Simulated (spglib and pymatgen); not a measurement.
## NdIn₂Cl₅: one structure

An unreduced description of a crystal follows.

```xyz
32
Lattice="12.8415 0.0000 8.1196 12.8415 -8.7988 8.1196 0.0000 -8.7988 -8.1196" Properties=species:S:1:pos:R:3 pbc="T T T"
Cl    15.9549    -9.4318     6.5149
Cl    24.2929   -13.8312    10.5747
Cl     5.0307   -10.2049    -4.2982
Cl    10.5901    -7.6186     4.5259
Cl    14.5556   -12.0180     4.2484
Cl    22.3757   -14.6043     7.8811
Cl     9.5342    -9.4318    -0.2385
Cl     3.1134    -5.8055    -1.6047
Cl    14.2681    -7.6186     3.8729
Cl    10.3955    -3.2192     5.8103
Cl    17.0109    -7.6186     9.8700
Cl    12.8508   -16.4175     0.1886
Cl    13.1383    -3.2192     7.9327
Cl     6.4300    -7.6186    -2.0318
Cl     7.8473    -7.6186     2.4035
Cl    20.9764   -12.0180    10.1476
Cl    19.5590   -12.0180     6.4632
Cl    17.8722   -13.8312     3.8213
Cl     3.9747    -3.2192     0.4661
Cl    11.4514   -10.2049     2.4551
In    14.7039   -14.1691     1.4830
In    14.7039    -9.8670     1.4830
In     8.2832    -5.3703     4.7934
In    19.1232    -9.7697     8.8532
In     6.2817    -5.4676     0.7336
In    12.7024    -5.4676     5.5428
In    12.7024    -9.7697     5.5428
In     8.2832    -1.0682     4.7934
Nd    10.5544    -7.6186     1.7270
Nd    16.8519   -12.0180     5.7868
Nd     4.1337    -7.6186    -3.5702
Nd    10.4312   -12.0180     0.4896
```

Question: Determine the space group and list the independent atoms.

Answer: Orthorhombic, point group mmm, Pearson symbol oP32; the primitive cell holds 32 atoms. Sites, in one of the equivalent choices of origin:

Space group Pnma (No. 62); a = 12.842 Å, b = 8.799 Å, c = 8.120 Å, α = 90.00°, β = 90.00°, γ = 90.00°

```csv
atom,site,symmetry,x,y,z
Nd,4c,.m.,0.0048,0.2500,0.4238
In,8d,1,0.1721,0.0055,0.9538
Cl,4c,.m.,0.1836,0.2500,0.6133
Cl,8d,1,0.0747,0.5439,0.3341
Cl,4c,.m.,0.0076,0.2500,0.0791
Cl,4c,.m.,0.2940,0.2500,0.1595
```

Coordinates from mp-1210010 of the Materials Project (computed, not measured). (spglib and pymatgen; tolerance 0.01 Å.)
